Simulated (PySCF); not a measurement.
Gas-phase reaction: ZrCl3OH + HOCl ⇌ ZrO2 + 2 Cl + 2 HCl

Computed with PySCF (xtb for GFN2) and rigid-rotor harmonic-oscillator thermochemistry at 1 bar. S°(298 K) at PBE0/def2-TZVP differs from the NASA 1993 table for ZrO2 (-6 J/mol/K); whether the harmonic model or the table's entry is off was not settled. † marks an energy on the PBE0/def2-TZVP geometry and frequencies; other levels use their own. CCSD(T) freezes the core. Open shells (unrestricted): Cl (multiplicity 2, electronic degeneracy 6); the rest are closed-shell singlets. GFN2 has no spin-polarisation term. Spin-orbit splitting is ignored; it lowers the true energy and changes the entropy of Cl. Zr: scalar-relativistic def2 core potential, no spin-orbit coupling. ZrCl3OH: computed as isolated molecules; such fragments, hydroxides, amides, oligomers or adducts are transient or little studied in the gas. CCSD(T) isn't extrapolated to the basis-set limit; its ΔH°(298 K) is 813.5 kJ in def2-SVP and 844.3 kJ in def2-TZVPP. The harmonic model lacks anharmonicity and excited electronic states, which grow with temperature; levels with a mode under 35 cm⁻¹ are left out. Soft modes under 120 cm⁻¹ make the harmonic entropy rough for ZrCl3OH. Warning, large T1 diagnostic: ZrO2 (CCSD(T)/def2-TZVPP†).

ΔH° and ΔS° at 298 K: CCSD(T)/def2-TZVPP† 844 kJ, 358 J/K; GFN2-xTB 1196 kJ, 349 J/K; HF/def2-TZVP† 808 kJ, 358 J/K.

**Question.** With the heat capacities included, give log10 K (1 bar) at 500, 800, 1400, 2000, 2500 K from CCSD(T)/def2-TZVPP†, GFN2-xTB, HF/def2-TZVP†.

**Answer.** 
| T (K) | CCSD(T)/def2-TZVPP† | GFN2-xTB | HF/def2-TZVP† |
|---|---|---|---|
| 500 | -69.5 | -106.7 | -65.8 |
| 800 | -36.5 | -60.0 | -34.2 |
| 1400 | -13.1 | -26.7 | -11.8 |
| 2000 | -3.9 | -13.5 | -2.9 |
| 2500 | 0.4 | -7.3 | 1.2 |
